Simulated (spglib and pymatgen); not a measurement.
```cif
data_H12Cs4F4O12P4
_chemical_formula_sum 'Cs4 H12 P4 O12 F4'
_space_group_name_H-M_alt 'P21/c'
_space_group_IT_number 14
_space_group_name_Hall '-P 2ybc'
_cell_length_a 5.75091
_cell_length_b 4.96941
_cell_length_c 18.65610
_cell_angle_alpha 90.000
_cell_angle_beta 92.936
_cell_angle_gamma 90.000
loop_
_space_group_symop_operation_xyz
  'x, y, z'
  '-x, -y, -z'
  '-x, y+1/2, -z+1/2'
  'x, -y+1/2, z+1/2'
loop_
_atom_site_label
_atom_site_type_symbol
_atom_site_symmetry_multiplicity
_atom_site_Wyckoff_symbol
_atom_site_fract_x
_atom_site_fract_y
_atom_site_fract_z
_atom_site_occupancy
Cs1 Cs 4 e 0.27840 0.66040 0.08480 1
H1 H 4 e 0.17670 0.07430 0.25580 1
H2 H 4 e 0.25620 0.47260 0.44140 1
H3 H 4 e 0.68210 0.05490 0.22490 1
P1 P 4 e 0.80040 0.21200 0.17530 1
O1 O 4 e 0.05970 0.15130 0.18350 1
O2 O 4 e 0.68430 0.16780 0.10060 1
O3 O 4 e 0.25820 0.01400 0.30410 1
F1 F 4 e 0.22120 0.31520 0.47870 1
```

Question: Which lines does a powder of this crystal give with Mo Kα radiation (λ = 0.71073 Å)?

Answer: Simulated powder pattern, Mo Kα, λ = 0.71073 Å (kinematic, ideal powder, no thermal factors, no anomalous dispersion; the 30 strongest lines at most, above 1 %, up to 2θ = 45°):

```
2θ (°)  I/Imax (%)             hkl
------  ----------  --------------
4.37            35           (002)
8.49            18           (011)
8.53            38           (102)
8.75            25           (004)
9.30            23           (012)
10.85          100           (110)
10.99           64        (-1 0 4)
11.55           33           (104)
11.57           16        (-1 1 2)
12.00           93           (014)
12.50           44        (-1 1 3)
12.88           27           (113)
13.14           13           (006)
13.73           38        (-1 1 4)
14.19           22           (114)
14.22           56           (200)
14.66           13        (-2 0 2)
16.59           21           (021)
16.79           20        (-1 1 6)
17.20           22           (212)
17.36           27           (116)
17.72           23           (023)
18.02           16        (-1 2 1)
18.11           18           (121)
18.30           24        (-2 1 4)
18.61           15        (-1 0 8)
21.25           13           (125)
21.99           14  (221)+(0 0 10)
22.73           14        (-3 0 4)
25.82           15           (029)
```

Coordinates from mp-574928 of the Materials Project (computed, not measured). Worked out with spglib and pymatgen to 0.01 Å.
